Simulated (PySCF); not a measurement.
Gas-phase reaction: 3 C4H8 (trans-2-butene) ⇌ C6H6 + 6 CH3

Computed with PySCF (xtb for GFN2) and rigid-rotor harmonic-oscillator thermochemistry at 1 bar. The comparison is the NASA 1993 polynomial table, which mixes measured and estimated data. † marks an energy on the PBE0/def2-TZVP geometry and frequencies; other levels use their own. 6-31G* has spherical d functions here. Open shells (unrestricted): CH3 (multiplicity 2); the rest are closed-shell singlets. GFN2 has no spin-polarisation term. B3LYP is the form with VWN-RPA correlation. The table's entry may be an old estimate for C4H8 (trans-2-butene) (not checked at source).

```json
[
 {"level": "table", "ΔH°(298 K), kJ": "997.3"},
 {"level": "B3LYP/6-31G*", "ΔH°(298 K), kJ": "964.6"},
 {"level": "B3LYP/def2-TZVP†", "ΔH°(298 K), kJ": "912.8"},
 {"level": "GFN2-xTB", "ΔH°(298 K), kJ": "…"},
 {"level": "HF/def2-TZVP†", "ΔH°(298 K), kJ": "…"},
 {"level": "M06-2X/def2-TZVP†", "ΔH°(298 K), kJ": "1002.8"},
 {"level": "PBE/def2-SVP", "ΔH°(298 K), kJ": "…"},
 {"level": "PBE0/def2-TZVP", "ΔH°(298 K), kJ": "…"},
 {"level": "r2SCAN/def2-TZVP†", "ΔH°(298 K), kJ": "876.2"},
 {"level": "LDA/def2-TZVP†", "ΔH°(298 K), kJ": "1233.3"},
 {"level": "ωB97X-V/def2-TZVP†", "ΔH°(298 K), kJ": "1012.2"}
]
```

Task: What belongs in the gaps?

Result: 
- GFN2-xTB, ΔH°(298 K), kJ: 1428.9
- HF/def2-TZVP†, ΔH°(298 K), kJ: 586.3
- PBE/def2-SVP, ΔH°(298 K), kJ: 1035.3
- PBE0/def2-TZVP, ΔH°(298 K), kJ: 958.9
